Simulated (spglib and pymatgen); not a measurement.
Space group I4/mmm (No. 139); a = 3.9551 Å, b = 3.9551 Å, c = 18.6187 Å, α = 90.00°, β = 90.00°, γ = 90.00°

```csv
atom,site,symmetry,x,y,z
Li,4d,-4m2,0.0000,0.5000,0.2500
Ca,2a,4/mmm,0.0000,0.0000,0.0000
Ta,4e,4mm,0.0000,0.0000,0.3885
O,8g,2mm.,0.0000,0.5000,0.0996
O,4e,4mm,0.0000,0.0000,0.2862
O,2b,4/mmm,0.0000,0.0000,0.5000
```

How many optical modes are there at Γ, of which symmetry, and which show in IR and Raman spectra?

Point group 4/mmm, 12 atoms in the primitive cell, 36 modes. Γ = 3A1g + 2B1g + 5Eg + 6A2u + B2u + 7Eu. Acoustic: A2u + Eu. IR active: 5A2u + 6Eu. Raman active: 3A1g + 2B1g + 5Eg. Silent: B2u. (Labels as in phonopy's character tables, standard setting.)

The structure is the DFT-relaxed one (GGA, GGA+U or r2SCAN) of Materials Project entry mp-557861. By spglib and pymatgen, symprec 0.01 Å.
